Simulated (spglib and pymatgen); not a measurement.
Sr2FeO3F in P4/nmm

Space group P4/nmm, origin choice 1 (No. 129); a = b = 3.930 Å, c = 13.241 Å, α = β = γ = 90.00°

| atom | site | symmetry | x | y | z |
|---|---|---|---|---|---|
| Sr | 2c | 4mm | 0.0000 | 0.5000 | 0.1044 |
| Sr | 2c | 4mm | 0.0000 | 0.5000 | 0.3761 |
| Fe | 2c | 4mm | 0.5000 | 0.0000 | 0.2279 |
| O | 4f | 2mm. | 0.0000 | 0.0000 | 0.2538 |
| O | 2c | 4mm | 0.5000 | 0.0000 | 0.0821 |
| F | 2c | 4mm | 0.5000 | 0.0000 | 0.4347 |

### Question
How many optical modes are there at Γ, of which symmetry, and which show in IR and Raman spectra?

### Answer
Point group 4/mmm, 14 atoms in the primitive cell, 42 modes. Γ = 6A1g + B1g + 7Eg + 6A2u + B2u + 7Eu. Acoustic: A2u + Eu. IR active: 5A2u + 6Eu. Raman active: 6A1g + B1g + 7Eg. Silent: B2u. (Labels as in phonopy's character tables, standard setting.)

Coordinates from mp-19293 of the Materials Project (computed, not measured). By spglib and pymatgen, symprec 0.01 Å.
